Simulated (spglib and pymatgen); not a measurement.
InTeCl in P2₁/c

Space group P2₁/c (No. 14); a = 7.622 Å, b = 14.293 Å, c = 7.203 Å, α = γ = 90.00°, β = 93.09°

```
atom  site  symmetry       x       y       z
----  ----  --------  ------  ------  ------
In      4e         1  0.2038  0.4765  0.3704
In      4e         1  0.1791  0.1895  0.3704
Te      4e         1  0.1542  0.0014  0.2582
Te      4e         1  0.3889  0.3281  0.2204
Cl      4e         1  0.9368  0.2345  0.0149
Cl      4e         1  0.6086  0.1013  0.2231
```

Do the factor-group analysis of the Γ-point phonons.

Point group 2/m, 24 atoms in the primitive cell, 72 modes. Γ = 18Ag + 18Bg + 18Au + 18Bu. Acoustic: Au + 2Bu. IR active: 17Au + 16Bu. Raman active: 18Ag + 18Bg. Silent: none. (Labels as in phonopy's character tables, standard setting.)

The structure is the DFT-relaxed one (GGA, GGA+U or r2SCAN) of Materials Project entry mp-504630. (spglib and pymatgen; tolerance 0.01 Å.)
